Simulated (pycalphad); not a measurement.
## Effect of Mn content in Al-Mn-Fe

All values are pycalphad results on the COST 507 light-alloy database (1999) (1 atm), not direct measurements. The database dates from 1999; later assessments differ in places, in temperatures and in the compounds included. Amounts are mole fractions of atoms.

| alloy | liquidus (K) | first solid | solidus (K) | phases at 770 K |
|---|---|---|---|---|
| Al-0.19Mn-0.7Fe (at.%) | ? | ? | ? | ? |
| Al-0.57Mn-0.7Fe (at.%) | 949 | AL6MN | 927 | fcc 0.91, AL6MN 0.09 |
| Al-0.76Mn-0.7Fe (at.%) | 959 | AL6MN | 927 | fcc 0.90, AL6MN 0.10 |
| Al-1.14Mn-0.7Fe (at.%) | 976 | AL6MN | 929 | fcc 0.87, AL6MN 0.13 |

Task: Complete the blanks.

Result: 
- Al-0.19Mn-0.7Fe (at.%), liquidus (K): 928
- Al-0.19Mn-0.7Fe (at.%), first solid: fcc
- Al-0.19Mn-0.7Fe (at.%), solidus (K): 928
- Al-0.19Mn-0.7Fe (at.%), phases at 770 K: fcc 0.95, AL13FE4 0.02, AL6MN 0.02

Database names, with the compositions (at.%) that they take in these runs: AL13FE4: Al 76 Fe 21-23 Mn 1; AL6MN: Al 86 Fe 5-10 Mn 4-9.
